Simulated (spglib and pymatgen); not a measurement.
Space group I4/mmm (No. 139); a = b = 5.354 Å, c = 19.329 Å, α = β = γ = 90.00°

```json
[
 {"atom": "Ba", "site": "4c", "symmetry": "mmm.", "x": "0.0000", "y": "0.5000", "z": "0.0000"},
 {"atom": "Ba", "site": "4e", "symmetry": "4mm", "x": "0.0000", "y": "0.0000", "z": "0.3200"},
 {"atom": "Bi", "site": "4e", "symmetry": "4mm", "x": "0.0000", "y": "0.0000", "z": "0.1341"}
]
```

Problem. List all atoms of the conventional cell.

Solution. 12 atoms, in fractional coordinates:

| atom | x | y | z |
|---|---|---|---|
| Ba | 0.0000 | 0.5000 | 0.0000 |
| Ba | 0.0000 | 0.5000 | 0.5000 |
| Ba | 0.5000 | 0.0000 | 0.0000 |
| Ba | 0.5000 | 0.0000 | 0.5000 |
| Ba | 0.0000 | 0.0000 | 0.3200 |
| Ba | 0.0000 | 0.0000 | 0.6800 |
| Ba | 0.5000 | 0.5000 | 0.1800 |
| Ba | 0.5000 | 0.5000 | 0.8200 |
| Bi | 0.0000 | 0.0000 | 0.1341 |
| Bi | 0.0000 | 0.0000 | 0.8659 |
| Bi | 0.5000 | 0.5000 | 0.3659 |
| Bi | 0.5000 | 0.5000 | 0.6341 |

Structure: Materials Project mp-567872, relaxed with DFT. Analysis: spglib and pymatgen, 0.01 Å.
